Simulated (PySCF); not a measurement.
Gas-phase reaction: SeF₄ + 2 F → SeF₆

Method: PySCF energies plus ideal-gas RRHO corrections (1 bar). † marks an energy on the PBE0/def2-TZVP geometry and frequencies; other levels use their own. CCSD(T) freezes the core. 6-31G* has spherical d functions here. Open shells (unrestricted): F (multiplicity 2, electronic degeneracy 6); the rest are closed-shell singlets. Spin-orbit splitting is ignored; it lowers the true energy and changes the entropy of F. B3LYP is the form with VWN-RPA correlation. Se: all electrons, no relativistic terms. CCSD(T) isn't extrapolated to the basis-set limit. The harmonic model lacks anharmonicity and excited electronic states, which grow with temperature; levels with a mode under 35 cm⁻¹ are left out.

ΔH° and ΔS° at 298 K: B3LYP/6-31G* -493 kJ, -316 J/K; B3LYP/def2-TZVP† -477 kJ, -319 J/K; BLYP/def2-TZVP† -473 kJ, -319 J/K; CCSD(T)/def2-SVP† -476 kJ, -319 J/K.

**Question.** With the heat capacities included, give log10 K (1 bar) at 600, 800, 1000, 1600, 2500 K from B3LYP/6-31G*, B3LYP/def2-TZVP†, BLYP/def2-TZVP†, CCSD(T)/def2-SVP†.

**Answer.** 
```csv
T (K),B3LYP/6-31G*,B3LYP/def2-TZVP†,BLYP/def2-TZVP†,CCSD(T)/def2-SVP†
600,26.4,24.8,24.4,24.7
800,15.6,14.4,14.1,14.3
1000,9.2,8.1,7.9,8.1
1600,-0.4,-1.2,-1.3,-1.2
2500,-6.1,-6.7,-6.8,-6.7
```
